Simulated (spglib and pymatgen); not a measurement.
An unreduced description of a crystal follows.

```cif
data_Ge10La6
_chemical_formula_sum 'Ge10 La6'
_space_group_name_H-M_alt 'P 1'
_space_group_IT_number 1
_cell_length_a 9.62216
_cell_length_b 9.62217
_cell_length_c 7.81080
_cell_angle_alpha 97.122
_cell_angle_beta 97.122
_cell_angle_gamma 143.007
loop_
_space_group_symop_operation_xyz
  'x, y, z'
loop_
_atom_site_label
_atom_site_type_symbol
_atom_site_fract_x
_atom_site_fract_y
_atom_site_fract_z
_atom_site_occupancy
Ge1 Ge 0.59186 0.75253 0.70388 1
Ge2 Ge 0.72069 0.05434 0.54854 1
Ge3 Ge 0.49250 0.85189 0.20388 1
Ge4 Ge 0.00477 0.69118 0.54854 1
Ge5 Ge 0.88830 0.54897 0.20388 1
Ge6 Ge 0.79431 0.98072 0.04854 1
Ge7 Ge 0.28894 0.14833 0.70388 1
Ge8 Ge 0.20995 0.21998 0.24298 1
Ge9 Ge 0.43115 0.26480 0.04854 1
Ge10 Ge 0.95995 0.46998 0.74298 1
La1 La 0.77723 0.78726 0.37754 1
La2 La 0.11821 0.46410 0.38792 1
La3 La 0.44663 0.12080 0.38792 1
La4 La 0.20407 0.37824 0.88792 1
La5 La 0.52723 0.03726 0.87754 1
La6 La 0.86077 0.70666 0.88792 1
```

### Question
Reduce this cell to its standard setting and name the space group.

### Answer
Orthorhombic, point group mm2, Pearson symbol oF64; the primitive cell holds 16 atoms. Sites, in one of the equivalent choices of origin:

Space group Fdd2 (No. 43); a = 6.105 Å, b = 18.250 Å, c = 14.379 Å, α = β = γ = 90.00°

```csv
atom,site,symmetry,x,y,z
La,16b,1,0.2463,0.0821,0.3074
La,8a,..2,0.0000,0.0000,0.5522
Ge,16b,1,0.0198,0.3382,0.1377
Ge,16b,1,0.0232,0.1747,0.4654
Ge,8a,..2,0.2500,0.2500,0.2350
```

Structure: Materials Project mp-1211671, relaxed with DFT. Worked out with spglib and pymatgen to 0.01 Å.
